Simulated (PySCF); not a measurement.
Gas-phase reaction: Si(NH2)4 + 3 HCl → SiCl3NH2 + 3 NH3

Method: PySCF energies plus ideal-gas RRHO corrections (1 bar). † marks an energy on the PBE0/def2-TZVP geometry and frequencies; other levels use their own. MP2 freezes the core. All species are closed-shell singlets. Si(NH2)4, SiCl3NH2: computed as isolated molecules; such fragments, hydroxides, amides, oligomers or adducts are transient or little studied in the gas. MP2 isn't extrapolated to the basis-set limit.

PBE/def2-SVP gives ΔH°(298 K) = -104 kJ.

Problem. What do ωB97X-V/def2-TZVP†, r2SCAN/def2-TZVP†, MP2/def2-SVP† give?

Solution. ωB97X-V/def2-TZVP†: -88 kJ; r2SCAN/def2-TZVP†: -94 kJ; MP2/def2-SVP†: -90 kJ. For scale, ΔH°(298 K) is -104 kJ at this level, -89 kJ at ωB97M-V/def2-TZVP†, and runs from -104 to -72 kJ over the 18 levels computed († marks an energy on the PBE0/def2-TZVP geometry).
